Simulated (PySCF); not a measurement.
Gas-phase reaction: 2 CHF + 3 H → 2 HF + C2H3 (vinyl)

Method: PySCF energies plus ideal-gas RRHO corrections (1 bar). † marks an energy on the PBE0/def2-TZVP geometry and frequencies; other levels use their own. 6-31G* has spherical d functions here. Open shells (unrestricted): H (multiplicity 2), C2H3 (vinyl) (multiplicity 2); the rest are closed-shell singlets. B3LYP is the form with VWN-RPA correlation. CHF: computed as isolated molecules; such fragments, hydroxides, amides, oligomers or adducts are transient or little studied in the gas.

```csv
level,"ΔH°(298 K), kJ"
B3LYP/6-31G*,-1087
B3LYP/def2-TZVP†,-1174
BLYP/def2-TZVP†,-1147
M06-2X/def2-TZVP†,-1166
PBE/def2-SVP,(withheld)
PBE/def2-TZVP†,(withheld)
PBE0/def2-QZVP†,-1193
PBE0/def2-TZVP,-1176
r2SCAN/def2-TZVP†,-1196
ωB97M-V/def2-TZVP†,(withheld)
ωB97X-V/def2-TZVP†,(withheld)
```

Problem. Some entries are withheld; supply them.

Solution. 
- PBE/def2-SVP, ΔH°(298 K), kJ: -1110
- PBE/def2-TZVP†, ΔH°(298 K), kJ: -1157
- ωB97M-V/def2-TZVP†, ΔH°(298 K), kJ: -1149
- ωB97X-V/def2-TZVP†, ΔH°(298 K), kJ: -1145
